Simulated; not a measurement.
A thermal frame of Li2O (antifluorite type), cell Li64O32, started from the crystal [in the run: it stayed crystalline; mean temperature 1302 K (target 1280 K); density 1.85 g/cm³, volume +9 % from the start crystal's; mean pressure 1.1 GPa against a target of 0], from MD with r2SCAN at 1280 K. All values below come from r2SCAN (plane waves, PAW).

```
Property                                          Result
-----------------  -------------------------------------
plane-wave cutoff                                 500 eV
k-points                                          Γ only
Fermi-Dirac width                               0.110 eV
spin               not polarised; no spin-orbit coupling
```

A check of the k-sampling: on the last frame of the same run a denser mesh moved the r2SCAN forces by 0.003 eV/Å rms, the static pressure by -0.01 GPa and the free energy by -1 meV/atom.

```xyz
96
Lattice="9.4994 0.0000 0.0000 0.0000 9.4994 0.0000 0.0000 0.0000 9.4994" Properties=species:S:1:pos:R:3:forces:R:3 pbc="T T T"
Li    1.3611    3.6668    3.3433  -0.383  -0.101  -0.055
Li    1.1486    1.3517    3.4304   0.300  -0.167  -0.229
Li    1.5362    1.1179    0.8386  -0.124  -0.502   0.249
Li    1.1292    3.6501    1.0912   0.555  -0.100  -0.577
Li    3.7498    3.2220    1.0675  -0.342   1.024  -1.192
Li    3.7130    0.9804    1.0256   0.454  -0.204   0.032
Li    3.9035    1.1469    3.5942  -2.309   1.538  -1.777
Li    3.6300    3.5528    3.2775  -0.746  -0.008  -0.831
O     0.2809   -0.1896   -0.2251  -0.839   1.149   0.263
O    -0.1305    2.6199    2.4004   2.207  -1.483   0.782
O     2.4384    0.0344    2.0426   0.663  -0.195   0.571
O     2.6386    2.4054   -0.3275  -0.912  -0.867   1.272
Li    1.4254    3.8037    8.0989   0.248   0.018   0.007
Li    1.1219    1.3846    8.2649  -0.003   0.166  -0.947
Li    1.0438    1.1530    5.7650   0.502   0.957   0.520
Li    1.6140    3.7446    5.5864   0.018  -0.171   1.061
Li    4.1650    3.6925    5.2589  -1.410  -0.730   1.791
Li    3.4374    1.4153    5.6294  -0.970  -0.507   1.048
Li    3.3830    1.0512    8.3154   0.552   0.160  -0.950
Li    3.7279    3.4194    7.4403  -0.943   0.293   1.744
O     0.2268    0.0499    4.5609  -1.681   0.647  -0.420
O     0.5502    2.5594    6.9251  -0.969  -0.212   0.131
O     2.3693    0.0656    6.6761   1.625   0.033   1.748
O     2.4346    2.4544    4.4492   1.508   0.448  -0.349
Li    1.3572    8.3960    3.4214  -0.703   0.103  -0.901
Li    1.2194    5.9863    3.8551   1.572   1.686  -1.678
Li    1.4704    5.8988    1.4454  -1.300   0.322  -0.326
Li    0.9723    7.9550    0.8711   0.446   1.077   0.404
Li    3.3625    7.9355    1.0397   0.547   1.163   0.517
Li    3.3362    5.6219    1.0164   2.254   0.248  -2.248
Li    3.9782    6.0838    3.2125  -1.170  -0.054   0.794
Li    3.6503    8.5425    3.4112  -1.278  -1.557  -1.040
O     0.0690    4.7506   -0.1630   0.090   0.344   0.749
O     0.2510    6.8248    2.4679  -0.843   0.993  -1.804
O     2.4747    4.6577    2.0695   0.201  -1.606   2.002
O     2.5526    7.0174   -0.1675   0.004   0.190   0.659
Li    1.0347    8.4347    7.8012   1.414   1.883   0.661
Li    1.2177    6.5143    8.5166  -1.286  -2.030  -0.925
Li    1.1715    6.1693    5.9870   1.352  -0.047   0.532
Li    1.3986    8.5840    5.6451  -0.312  -0.938  -1.051
Li    3.8663    8.3874    5.7752  -1.586   0.032  -0.316
Li    3.6060    6.1294    5.8856   0.447  -0.534  -1.274
Li    3.5896    5.8962    7.9157   0.608   0.492   2.238
Li    3.7846    8.4702    8.0235  -0.549  -0.924   0.103
O     0.3274    5.0433    4.8584  -1.622  -1.787   0.513
O    -0.0603    7.4033    7.0423   0.645  -1.725  -0.518
O     2.7265    4.8523    6.9446  -1.435  -0.306  -1.709
O     2.4066    7.3993    4.3893   1.254  -1.093   1.782
Li    5.8485    3.9675    3.4761   1.091  -0.908  -1.082
Li    5.8410    1.0561    3.5606   1.562   1.712  -0.295
Li    6.1606    1.5508    1.4966   1.543  -0.353  -1.395
Li    6.1710    3.9580    0.8407   0.028  -0.632   0.753
Li    8.5025    3.5011    1.3120  -1.683   0.487  -1.254
Li    8.6490    0.8913    1.2553  -0.361   0.356  -0.565
Li    8.2198    1.2235    3.4139   0.832   1.458  -0.083
Li    8.3303    3.5851    3.6677  -0.189  -0.386  -0.329
O     4.9097   -0.1484   -0.3643  -1.335   0.370   0.945
O     4.9436    2.4668    2.2788  -1.342  -0.100   1.250
O     7.2706    0.1600    2.4288  -0.879  -1.058  -0.600
O     7.3179    2.3629   -0.0813  -0.667   0.003   0.291
Li    5.9232    3.6357    8.1701   0.445  -0.863  -0.293
Li    5.8927    1.1120    8.2147  -0.068   0.140   0.074
Li    5.5916    0.8989    5.9040   1.011   0.024   0.644
Li    6.3029    3.2685    5.7233   0.881   0.205   1.056
Li    8.9162    3.7225    6.1712   0.157   0.210  -0.497
Li    8.0705    1.1939    5.5477   0.398  -0.029   0.914
Li    7.9599    0.9519    8.3010   0.809   0.424   0.275
Li    8.4165    3.4246    8.3615   0.384   0.168  -0.243
O     4.6475   -0.1047    4.4596   2.374   1.271   1.930
O     5.0721    2.4153    6.9559  -0.457  -0.652  -1.623
O     7.0982   -0.1012    7.0562  -0.150   0.908  -0.522
O     7.1479    2.3090    4.4212  -0.751   0.019   0.762
Li    6.0875    8.6220    3.5434   0.135  -1.712  -1.059
Li    6.0356    6.1104    3.7468   0.834   0.978  -1.432
Li    6.0295    6.1769    0.9854  -0.088  -0.648   0.593
Li    5.6490    8.3067    0.9962   0.654   0.808   0.102
Li    8.0350    7.7722    1.4410  -0.040   0.761   0.211
Li    8.5323    5.7446    1.1202   0.290  -0.227   0.286
Li    8.6056    5.7613    3.4642  -0.452   0.938  -0.072
Li    8.2802    8.6582    3.6258   0.971  -1.152   0.363
O     4.7707    4.8489   -0.1629   1.530  -0.148  -0.135
O     5.0692    7.1010    2.2432  -0.933   0.971  -0.004
O     7.3071    4.9292    2.2787  -0.413  -0.552   0.252
O     7.2368    7.1921   -0.1663  -0.080  -1.228   0.759
Li    5.9548    7.9666    8.3358   0.400   1.386  -1.199
Li    5.8652    5.8093    8.1944   0.122   0.344  -0.177
Li    6.3587    5.9083    5.9061  -0.469  -0.556   0.131
Li    5.8839    7.9828    5.5884   0.636   0.940   0.487
Li    8.1820    8.3913    6.0501   0.361  -0.073  -0.744
Li    8.7165    6.2103    5.9443  -1.099  -0.860  -0.562
Li    8.3228    5.8508    8.4330   0.086  -0.171  -0.853
Li    8.4272    8.3112    8.2200  -0.700  -0.032   0.822
O     4.8324    5.0787    4.6819   1.277  -0.115  -1.496
O     5.0060    7.1254    6.8347  -1.002  -0.481   1.012
O     7.5132    4.4590    6.9483  -1.689   1.775   0.476
O     7.1953    7.4094    4.5263   0.284  -0.843   1.067
```

```
Quantity                                                                                   Result
---------------------------------------------------------------------------  --------------------
free energy on this k-sampling (the code's own zero, frozen cores included)           -31411.2 eV
static pressure (no kinetic part)                                                       -0.90 GPa
rms force component                                                                    0.939 eV/Å
largest force                                                                3.31 eV/Å on atom 69
Kohn-Sham gap at the supercell's Γ point                                                  4.40 eV
```

Static stress tensor (GPa, compression positive):
```
-0.86   0.76   0.37
 0.76  -1.10   0.88
 0.37   0.88  -0.75
```
